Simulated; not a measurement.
# LiHIF (built on the sites of a database entry of LiHF2): from the cell to its phonons, part 2 of 2

Wanted: vibrations and spectra of LiHIF (built on the sites of a database entry of LiHF2); the cell is already relaxed. After the zone centre comes a 3×3×3 q mesh on a 6×6×6 k mesh.

DFT PBEsol, scalar-relativistic, plane waves, PAW.

So far. Step 2 (Zone-centre response): Before it was imposed, the acoustic sum rule was missed by 1.1e-4 eV/Å² and the charge sum rule by 6.0e-4 e. Small misses are needed for a sound result but don't prove that mesh and cutoff are converged. The lowest optical mode is imaginary, 58.0i cm⁻¹, so the energy falls along it.

The structure was built from a prototype and need not be the compound's stable phase.

### Step 3. Phonons on a q mesh

Stability and thermal properties need the whole zone. Linear response on a 3×3×3 q mesh gives force constants as far as a supercell of that size would, and the tensors from the zone-centre run are typed in so that the long-range dipole term is interpolated apart.

input.yaml reads:

```yaml
crystal:
  lattice:
    - [2.1125765614, 1.2196984836, 5.7916167841]
    - [-2.1125765614, 1.2196984836, 5.7916167841]
    - [0.0, -2.4393914556, 5.7916179448]
  atoms:
    - { symbol: Li, position: [0.0066020205, 0.0066020205, 0.0066020205] }
    - { symbol: H, position: [0.4740983944, 0.4740983944, 0.4740983944] }
    - { symbol: F, position: [0.4175124216, 0.4175124216, 0.4175124216] }
    - { symbol: I, position: [0.6017871637, 0.6017871637, 0.6017871637] }
kpoints:
  mp_grid: { grid: [6, 6, 6] }
hamiltonian:
  xc: pbesol
scf:
  occupations: { method: fixed }
output:
  eigenvalues: true
phonons:
  method: dfpt
  qmesh: [3, 3, 3]
  temperatures: { t_max: 1000, t_step: 50 }
  qpath:
    path:
      - [[0.0, 0.0, 0.0], [-0.5, -0.5, -0.5], [-0.5, -0.19623404, -0.80376596]]
      - [[-0.19623404, 0.19623404, -0.5], [0.0, 0.0, -0.5], [0.0, 0.0, 0.0], [0.0, 0.34811702, -0.34811702]]
      - [[-0.34811702, 0.0, -0.65188298], [-0.5, 0.0, -0.5], [0.0, 0.0, 0.0]]
    npoints: 10
  non_analytic_term:
    high_frequency_dielectric_tensor: [[2.6987, 0.0, 0.0], [0.0, 2.6987, 0.0], [0.0, 0.0, 2.6583]]
    born_effective_charges:
      - { species: Li, tensor: [[1.1548, 0.0, 0.0], [0.0, 1.1548, 0.0], [0.0, 0.0, 0.9356]] }
      - { species: H, tensor: [[0.1927, 0.0, 0.0], [0.0, 0.1927, 0.0], [0.0, 0.0, 2.0842]] }
      - { species: F, tensor: [[-0.4922, 0.0, 0.0], [0.0, -0.4922, 0.0], [0.0, 0.0, -2.0193]] }
      - { species: I, tensor: [[-0.8553, 0.0, 0.0], [0.0, -0.8553, 0.0], [0.0, 0.0, -1.0005]] }
    source: "zone-centre run at this cell"
```

Launch:

```bash
> dft run input.yaml --threads 4 --pin off --max-ram 7168MiB --backend cpu --events-out ev --progress --plain --runs-dir out
```

Numbers of over 12 decimals in the logs are rounded to 6 here.

Log:

```text
Warning: phonons: the dynamical matrix that this run interpolates holds no multipole term above the dipole-dipole one, and a site of this crystal is no centre of inversion, so its interpolated transverse optical and acoustic branches and sound speeds can stay off near Gamma, and the density of states and the thermodynamics with them. What a run solves at a wave vector of phonons.qpoints, Gamma apart, where the deck admits one, is free of this, and under fd what a larger phonons.supercell samples
[...]
Crystal: 4 atoms, lattice volume = 89.540 Å³
Basis set: ecut = 420 eV, 1753 PW (Γ), exchange–correlation on 90×90×90 points (8 copies of the dense FFT grid, shifted against one another)
Bands: 18, of which v1, the nominal top of the filled ones, is band 14 counted from 1 (13 counted from 0)
Symmetry: 6 space group operations
k-points: 32 of 216 (time reversal used)
[...]
SCF iter   1: F=—  HF=-8453.995550 eV  |F-HF|=—  |Δ(HF+E_count)|=         —  Δρ=4.67e-3  dr2=1.33e-2  ethr=1.77e-3  ⟨swp⟩=5.4  Hψ=2760  notcnv=0  defer=59
[...]
SCF iter  10: F=-8453.990258 eV  HF=-8453.990258 eV  |F-HF|=7.28e-12  |Δ(HF+E_count)|=  6.18e-11  Δρ=3.46e-8  dr2=1.91e-12  ethr=1.00e-12  ⟨swp⟩=10.2  Hψ=3699  notcnv=0
SCF 1 converged in 10 iterations: F = -8453.990258 eV  dr2 = 1.91e-12
[...]
NSCF: frozen V_eff on 32 k-points
[...]
DFPT response loops at q = (0, 0, 0) (fractional): preconditioner auto → none (the input reference at scf.mixing.eps_inf says where Resta's filter doesn't serve); β = 0.50; Broyden in place of MSR1
[...]
SCF converged after 10 iterations
Free energy (F): -8453.990258 eV
[...]
Internal energy: -8453.990258 eV  (E = F + TS)
E sigma→0 (E₀):  -8453.990258 eV
Fermi energy:    1.381974 eV
[...]
--- Band table (eV; the first three rows and the last of 32) ---
  k-point 0: bands = [... 10 lower, -2.8761, 0.0255, 1.3648, 1.3648, 4.8536, 7.1230, 8.9844, 8.9844]
  k-point 1: bands = [... 10 lower, -2.8892, 0.0560, 0.6399, 1.1886, 5.2654, 7.7785, 8.9646, 9.4494]
  k-point 2: bands = [... 10 lower, -2.9153, -0.4569, 0.1654, 0.8775, 6.0907, 7.7032, 8.2261, 9.4304]
  k-point 31: bands = [... 10 lower, -2.8814, -0.6761, 1.3820, 1.3820, 6.4677, 7.2896, 8.4436, 8.9002]
--- Phonons (Γ-DFPT): 8 representative perturbations + reference (Σ response iterations 29) ---
  ASR residual: 1.070e-5 → 0.000e0 eV/Å²; symmetrization residual: 3.587e-5 eV/Å²
  ASR residual per site (eV/Å²): 4.10e-6 2.19e-6 1.07e-5 9.86e-6
[...]
--- Phonons (arbitrary-q DFPT): 6 irreducible q on the 3×3×3 mesh ---
  q = [0.0000, 0.0000, 0.0000] (star 1, of the zone-centre solve; hermiticity 1.01e-6, symmetrization 5.07e-7): -58.05 -58.05 -0.00 -0.00 0.00 209.82 231.57 231.57 253.00 657.91 657.91 2980.25
  q = [0.0000, 0.0000, 0.3333] (star 6, 12 solved perturbations on 126 of 216 k-point pairs; hermiticity 5.58e-8, symmetrization 3.27e-14): -71.19 -69.37 38.26 48.42 69.69 198.13 231.77 232.57 308.59 662.35 687.67 2982.25
  q = [0.0000, 0.3333, 0.3333] (star 6, 8 solved perturbations in 1368 linear systems a pass and spin channel, the states on 216 of 216 k-point pairs; hermiticity 2.32e-5, symmetrization 1.16e-5): -70.35 -66.75 42.91 50.77 70.59 198.20 230.95 233.18 279.94 665.23 687.33 3004.08
[...]
sum rule: each row above includes the acoustic sum rule's correction from the zone centre's row sums; it moved no ω² by more than (0.77 cm⁻¹)²
  mesh force constants: q→R imaginary residual 0.00e0; ASR residual 1.070e-5 → 0.000e0 eV/Å²; symmetrization residual 1.421e-14 eV/Å²
  interpolated dispersion: 74 rows × 12 modes
  density of states and harmonic sums: on the 18×18×18 q-mesh, interpolated from the force constants of a 3×3×3 supercell (with the dipole–dipole term of supplied tensors)
  largest difference from the sums on the solved wave vectors: F 2.65e-2 eV, S 3.61e-5 and C_V 9.93e-6 eV/K
  zero-point energy: 0.339229 eV/cell   skipped modes (ω ≤ 0): 1163, of them read as no rigid motion or as one in doubt: 1160 (2.000e0 modes/cell left out, lowest -80.11 cm⁻¹)   left out of the sums: 1.67e-1 of the cell's modes: C_V's classical limit lies that fraction below 3 k_B per atom; for a crystal, a wire or a layer, F and S can be off by more, and a phonons.interpolated_qmesh denser along its periods is the remedy for the sampling
```

Elapsed: 7.9 min, on 4 threads of Arm Neoverse V1, shared host; peak memory 1.2 GiB.

Numbers from this step:

| Item | Value |
| --- | --- |
| sum-rule residual before enforcement | 1.07e-5 eV/Å² |
| lowest frequency on the path | -80.12 cm⁻¹ |
| highest frequency on the path or at a solved wavevector | 3133 cm⁻¹ |
| lowest mode on the q mesh (acoustic modes at Γ apart) | -75.73 cm⁻¹ |

Frequencies (cm⁻¹) solved at each irreducible wavevector; negative means imaginary. Frequencies by wavevector, by row:

| q in reciprocal lattice units | star | mode 1 | mode 2 | mode 3 | mode 4 | mode 10 | mode 11 | mode 12 |
| --- | --- | --- | --- | --- | --- | --- | --- | --- |
| 0 0 0 | 1 | -58 | -58 | 0 | 0 | 657.9 | 657.9 | 2980 |
| 0 0 0.3333 | 6 | -71.2 | -69.4 | 38.3 | 48.4 | 662.4 | 687.7 | 2982 |
| 0 0.3333 0.3333 | 6 | -70.3 | -66.8 | 42.9 | 50.8 | 665.2 | 687.3 | 3004 |
| 0 0.3333 -0.3333 | 6 | -75.7 | -72.5 | 54.7 | 62.6 | 681.9 | 683.1 | 2988 |
| 0.3333 0.3333 0.3333 | 2 | -54.2 | -54.2 | 8.2 | 8.2 | 660.8 | 660.8 | 3132 |
| 0.3333 0.3333 -0.3333 | 6 | -69.8 | -64.5 | 50.6 | 58.6 | 665.2 | 689.9 | 3024 |

Interpolated from a 3×3×3 q mesh, with the LO-TO term (at Γ the limit along the path; where Γ stands inside the path, tables give the limit on arrival). The phonon branches at the labelled points (cm⁻¹):

| point | branch 1 | branch 2 | branch 3 | branch 4 | branch 9 | branch 10 | branch 11 | branch 12 |
| --- | --- | --- | --- | --- | --- | --- | --- | --- |
| Γ | -58 | -58 | 0 | 0 | 288 | 658 | 658 | 3133 |
| halfway | -56 | -56 | 8 | 8 | 292 | 660 | 660 | 3132 |
| T | -52 | -52 | 7 | 7 | 295 | 662 | 662 | 3132 |
| halfway | -68 | -52 | 40 | 58 | 264 | 666 | 682 | 3047 |
| H2 | -77 | -71 | 54 | 64 | 268 | 680 | 686 | 2993 |
| jump to H0 | -77 | -71 | 54 | 64 | 268 | 680 | 686 | 2993 |
| halfway | -79 | -69 | 42 | 67 | 293 | 672 | 690 | 2982 |
| L | -80 | -73 | 48 | 54 | 311 | 664 | 695 | 2981 |
| halfway | -69 | -58 | 28 | 41 | 306 | 661 | 680 | 2984 |
| Γ | -58 | -32 | 0 | 0 | 301 | 658 | 666 | 2987 |
| halfway | -73 | -57 | 27 | 40 | 301 | 664 | 682 | 2978 |
| S0 | -76 | -72 | 56 | 62 | 269 | 681 | 684 | 2990 |
| jump to S2 | -76 | -72 | 56 | 62 | 269 | 681 | 684 | 2990 |
| halfway | -79 | -70 | 51 | 60 | 268 | 672 | 693 | 3001 |
| F | -80 | -73 | 52 | 58 | 271 | 667 | 696 | 3007 |
| halfway | -68 | -56 | 34 | 43 | 287 | 663 | 679 | 3003 |
| Γ | -58 | -36 | 0 | 0 | 299 | 658 | 665 | 3004 |

The phonon density of states has structure finer than the step of the table below, so its rows give means over 100 cm⁻¹, whole bins alone (the curve runs from -87.5 to 3138 cm⁻¹). Peaks (cm⁻¹: height): -62.5: 0.0568, 62.5: 0.0623, 187.5: 0.0267, 237.5: 0.0776, 287.5: 0.0229, 662.5: 0.0425, 2987.5: 0.0209.

Tetrahedra on a 18×18×18 mesh, mean over bins of 25 cm-1. Interpolated from a 3×3×3 q mesh. Table of phonon density of states by wavenumber; means over each step:

| wavenumber (cm⁻¹) | phonon density of states (1/cm⁻¹/cell) |
| --- | --- |
| 0 | 0.0179 |
| 100 | 0.0162 |
| 200 | 0.0256 |
| 300 | 0.0144 |
| 400 | 0 |
| 500 | 0 |
| 600 | 0.00266 |
| 700 | 0.0173 |
| 800 | 0 |
| 900 | 0 |
| 1000 | 0 |
| 1100 | 0 |
| 1200 | 0 |
| 1300 | 0 |
| 1400 | 0 |
| 1500 | 0 |
| 1600 | 0 |
| 1700 | 0 |
| 1800 | 0 |
| 1900 | 0 |
| 2000 | 0 |
| 2100 | 0 |
| 2200 | 0 |
| 2300 | 0 |
| 2400 | 0 |
| 2500 | 0 |
| 2600 | 0 |
| 2700 | 0 |
| 2800 | 0 |
| 2900 | 0 |
| 3000 | 0.00879 |

The partial phonon density of states has structure finer than the step of the table below, so its rows give means over 100 cm⁻¹, whole bins alone (the curve runs from -90.1 to 3237 cm⁻¹). Peaks (cm⁻¹: height): F -69.1: 0.0237, 56.4: 0.00594, 223.8: 0.0135; H 684.1: 0.0277, 3006.8: 0.0109; I 56.4: 0.0345; Li 244.7: 0.0234.

Phonopy on the run's constants, 15x15x15 mesh, Gaussian sigma 23.8 cm-1. Interpolated from a 3×3×3 q mesh. Partial phonon density of states against wavenumber; means over each step; values in 1/cm⁻¹/cell:

| wavenumber (cm⁻¹) | F | H | I | Li |
| --- | --- | --- | --- | --- |
| 0 | 0.00597 | 1.9e-4 | 0.0119 | 8.8e-4 |
| 100 | 0.00242 | 9.7e-5 | 0.0133 | 8.6e-4 |
| 200 | 0.00729 | 4.5e-4 | 0.00193 | 0.0149 |
| 300 | 0.00205 | 1.3e-4 | 6.6e-4 | 0.0120 |
| 400 | 1.0e-6 | 0 | 2.0e-6 | 1.0e-4 |
| 500 | 0 | 0 | 0 | 0 |
| 600 | 1.1e-4 | 0.00369 | 2.2e-6 | 4.8e-6 |
| 700 | 4.9e-4 | 0.0156 | 1.0e-5 | 3.3e-5 |
| 800 | 2.7e-6 | 8.1e-5 | 0 | 0 |
| 900 | 0 | 0 | 0 | 0 |
| 1000 | 0 | 0 | 0 | 0 |
| 1100 | 0 | 0 | 0 | 0 |
| 1200 | 0 | 0 | 0 | 0 |
| 1300 | 0 | 0 | 0 | 0 |
| 1400 | 0 | 0 | 0 | 0 |
| 1500 | 0 | 0 | 0 | 0 |
| 1600 | 0 | 0 | 0 | 0 |
| 1700 | 0 | 0 | 0 | 0 |
| 1800 | 0 | 0 | 0 | 0 |
| 1900 | 0 | 0 | 0 | 0 |
| 2000 | 0 | 0 | 0 | 0 |
| 2100 | 0 | 0 | 0 | 0 |
| 2200 | 0 | 0 | 0 | 0 |
| 2300 | 0 | 0 | 0 | 0 |
| 2400 | 0 | 0 | 0 | 0 |
| 2500 | 0 | 0 | 0 | 0 |
| 2600 | 0 | 0 | 0 | 0 |
| 2700 | 0 | 0 | 0 | 0 |
| 2800 | 0 | 0 | 0 | 0 |
| 2900 | 2.6e-5 | 4.8e-4 | 0 | 0 |
| 3000 | 4.2e-4 | 0.00766 | 0 | 0 |
| 3100 | 7.0e-5 | 0.00131 | 0 | 0 |

Symmetry leaves 6 wavevectors to solve. The lowest mode among them, the acoustic zeros apart, lies at q = (0, 0.333, -0.333) and is imaginary, 75.7i cm⁻¹, so the energy falls along it. Between them the interpolated path dips to 80i cm⁻¹.

### Step 4. Another isotope, element H, natural mass 1.008 amu

An isotope changes the mass and not the force constants, so no new electronic calculation is needed; the shifts show which modes move this element.

The same force constants with the mass of H changed from 1.008 to 2.014 u (phonopy, no LO-TO term). Both lists are sorted by frequency; levels can cross, so a row need not hold one and the same mode. Modes under 3 cm⁻¹ are left out. Isotope shifts, by row, the first 40 of 45 rows:

| q | rank | natural mass (cm⁻¹) | changed mass (cm⁻¹) |
| --- | --- | --- | --- |
| 0 0 0 | 1 | -58.05 | -57.38 |
| 0 0 0 | 2 | -58.05 | -57.38 |
| 0 0 0 | 6 | 209.8 | 207.7 |
| 0 0 0 | 7 | 231.6 | 231.6 |
| 0 0 0 | 8 | 231.6 | 231.6 |
| 0 0 0 | 9 | 253 | 250 |
| 0 0 0 | 10 | 657.9 | 472.4 |
| 0 0 0 | 11 | 657.9 | 472.4 |
| 0 0 0 | 12 | 2980 | 2163 |
| 0 0 0.3333 | 1 | -71.19 | -70.37 |
| 0 0 0.3333 | 2 | -69.37 | -68.64 |
| 0 0 0.3333 | 3 | 38.26 | 38.14 |
| 0 0 0.3333 | 4 | 48.42 | 48.28 |
| 0 0 0.3333 | 5 | 69.69 | 69.61 |
| 0 0 0.3333 | 6 | 198.1 | 197 |
| 0 0 0.3333 | 7 | 231.8 | 226.8 |
| 0 0 0.3333 | 8 | 232.6 | 232.3 |
| 0 0 0.3333 | 9 | 308.6 | 308.1 |
| 0 0 0.3333 | 10 | 662.4 | 476 |
| 0 0 0.3333 | 11 | 687.7 | 495.4 |
| 0 0 0.3333 | 12 | 2982 | 2165 |
| 0 0.3333 0.3333 | 1 | -70.35 | -69.74 |
| 0 0.3333 0.3333 | 2 | -66.75 | -66 |
| 0 0.3333 0.3333 | 3 | 42.91 | 42.79 |
| 0 0.3333 0.3333 | 4 | 50.77 | 50.51 |
| 0 0.3333 0.3333 | 5 | 70.59 | 70.45 |
| 0 0.3333 0.3333 | 6 | 198.2 | 196.8 |
| 0 0.3333 0.3333 | 7 | 230.9 | 226.2 |
| 0 0.3333 0.3333 | 8 | 233.2 | 233.2 |
| 0 0.3333 0.3333 | 9 | 279.9 | 279.8 |
| 0 0.3333 0.3333 | 10 | 665.2 | 477.3 |
| 0 0.3333 0.3333 | 11 | 687.3 | 495.5 |
| 0 0.3333 0.3333 | 12 | 3004 | 2181 |
| 0 0.3333 -0.3333 | 1 | -75.73 | -74.9 |
| 0 0.3333 -0.3333 | 2 | -72.46 | -71.75 |
| 0 0.3333 -0.3333 | 3 | 54.71 | 54.62 |
| 0 0.3333 -0.3333 | 4 | 62.63 | 62.49 |
| 0 0.3333 -0.3333 | 5 | 69.92 | 69.66 |
| 0 0.3333 -0.3333 | 6 | 191.3 | 190.2 |
| 0 0.3333 -0.3333 | 7 | 224.7 | 219.6 |

A mode of this element alone would shift by -29.26 %. The highest zone-centre frequency without the field goes from 2980.2 to 2162.6 cm⁻¹ (-27.4 %).

### Step 5. Another isotope, element Li, natural mass 6.94 amu

The same for Li, from 6.94 to 6.02 u.

The same force constants with the mass of Li changed from 6.940 to 6.015 u (phonopy, no LO-TO term). Both lists are sorted by frequency; levels can cross, so a row need not hold one and the same mode. Modes under 3 cm⁻¹ are left out. Isotope shifts, by row, the first 40 of 45 rows:

| q | rank | natural mass (cm⁻¹) | changed mass (cm⁻¹) |
| --- | --- | --- | --- |
| 0 0 0 | 1 | -58.05 | -58.23 |
| 0 0 0 | 2 | -58.05 | -58.23 |
| 0 0 0 | 6 | 209.8 | 216.5 |
| 0 0 0 | 7 | 231.6 | 247.2 |
| 0 0 0 | 8 | 231.6 | 247.2 |
| 0 0 0 | 9 | 253 | 262.6 |
| 0 0 0 | 10 | 657.9 | 657.9 |
| 0 0 0 | 11 | 657.9 | 657.9 |
| 0 0 0 | 12 | 2980 | 2980 |
| 0 0 0.3333 | 1 | -71.19 | -71.51 |
| 0 0 0.3333 | 2 | -69.37 | -69.82 |
| 0 0 0.3333 | 3 | 38.26 | 38.37 |
| 0 0 0.3333 | 4 | 48.42 | 48.51 |
| 0 0 0.3333 | 5 | 69.69 | 69.8 |
| 0 0 0.3333 | 6 | 198.1 | 208.9 |
| 0 0 0.3333 | 7 | 231.8 | 233.9 |
| 0 0 0.3333 | 8 | 232.6 | 248.2 |
| 0 0 0.3333 | 9 | 308.6 | 330.8 |
| 0 0 0.3333 | 10 | 662.4 | 662.4 |
| 0 0 0.3333 | 11 | 687.7 | 687.9 |
| 0 0 0.3333 | 12 | 2982 | 2982 |
| 0 0.3333 0.3333 | 1 | -70.35 | -70.72 |
| 0 0.3333 0.3333 | 2 | -66.75 | -67.11 |
| 0 0.3333 0.3333 | 3 | 42.91 | 43.07 |
| 0 0.3333 0.3333 | 4 | 50.77 | 50.85 |
| 0 0.3333 0.3333 | 5 | 70.59 | 70.69 |
| 0 0.3333 0.3333 | 6 | 198.2 | 208.4 |
| 0 0.3333 0.3333 | 7 | 230.9 | 234 |
| 0 0.3333 0.3333 | 8 | 233.2 | 248.8 |
| 0 0.3333 0.3333 | 9 | 279.9 | 299.9 |
| 0 0.3333 0.3333 | 10 | 665.2 | 665.2 |
| 0 0.3333 0.3333 | 11 | 687.3 | 687.5 |
| 0 0.3333 0.3333 | 12 | 3004 | 3004 |
| 0 0.3333 -0.3333 | 1 | -75.73 | -75.99 |
| 0 0.3333 -0.3333 | 2 | -72.46 | -73.16 |
| 0 0.3333 -0.3333 | 3 | 54.71 | 54.88 |
| 0 0.3333 -0.3333 | 4 | 62.63 | 62.82 |
| 0 0.3333 -0.3333 | 5 | 69.92 | 69.97 |
| 0 0.3333 -0.3333 | 6 | 191.3 | 202.8 |
| 0 0.3333 -0.3333 | 7 | 224.7 | 224.9 |

A mode of this element alone would shift by +7.41 %. The highest zone-centre frequency without the field goes from 2980.2 to 2980.3 cm⁻¹ (+0.0 %).

### Step 6. Results

- space group (within 0.01 Å): R3m
- volume per atom: 22.4 Å³
- gap on the k-mesh: 3.47 eV
- highest optical mode at the zone centre (no LO-TO term): 2980 cm⁻¹
- top of the zone-centre spectrum with the field: 3133 cm⁻¹
- lowest optical zone-centre mode: -58.0 cm⁻¹
- mean high-frequency dielectric constant: 2.69
- largest Born charge (third of the trace): 1.08 e
- lowest mode on the q mesh (acoustic modes at Γ apart): -75.7 cm⁻¹
- highest frequency on the path or at a solved wavevector: 3133 cm⁻¹
- imaginary modes on the 3×3×3 q mesh: yes

In words: Modes are clearly imaginary (beyond 10i cm⁻¹) at 6 of the 6 irreducible wavevectors, most at q = (0, 0.333, -0.333) (75.7i cm⁻¹), so this structure is not a minimum of the energy. Without the field, the optical modes at Γ span -58 to 2980 cm⁻¹ (negative means imaginary). The highest mode in this list at Γ, 2980.2 cm⁻¹, is mostly motion of H (95 % of the kinetic energy). With the macroscopic field of the longitudinal modes the top of the zone-centre spectrum lies at 3133 cm⁻¹, against 2980 cm⁻¹ without it. Among the real modes, the strongest infrared line is at 2980 cm⁻¹. Averaged over orientations, the strongest Raman line at 532 nm and 300 K is at 2980 cm⁻¹, among the modes without the field; their longitudinal partners can be Raman active too. The program warns that the interpolation holds no quadrupole term, so branches close to Γ can be off in this crystal. Spin-orbit coupling is left out, which can matter for the heavy elements here. The starting cell was built on a prototype and not taken from a measurement, so the phase need not exist. These are harmonic frequencies at zero temperature: anharmonic shifts, linewidths and thermal expansion are left out.

[Logs are printed without paths, hosts, clocks, repeated set-up lines and the standing remarks that a program may print on its own settings, such as how far it seeks lower states.]

[Hosts, paths, dates, database ids (printed as entryN), source tags and the programs' standing remarks are cut or masked in the printed files.]
